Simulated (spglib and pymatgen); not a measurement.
## Rb₂NaMnO₄: one structure

Rb₂NaMnO₄: monoclinic, a = 5.8992 Å, b = 5.9566 Å, c = 7.8551 Å, α = 90.00°, β = 92.69°, γ = 90.00°.

Task: Give the spacings of the planes (120) and (0 1 -1) and the angle between them.

Result: d(120) = 2.658 Å, d(0 1 -1) = 4.744 Å, angle between normals 45.7°; both lie in the zone [-2 1 1].

Task: Compute d for (1 0 -1) and (223) and their interplanar angle.

Result: d(1 0 -1) = 4.822 Å, d(223) = 1.609 Å, angle between normals 85.6°; both lie in the zone [2 -5 2].

Task: Give the spacings of the planes (0 -2 3) and (312) and the angle between them.

Result: d(0 -2 3) = 1.965 Å, d(312) = 1.656 Å, angle between normals 80.6°; both lie in the zone [-7 9 6].

The structure is the DFT-relaxed one (GGA, GGA+U or r2SCAN) of Materials Project entry mp-18873. Worked out with spglib and pymatgen to 0.01 Å.
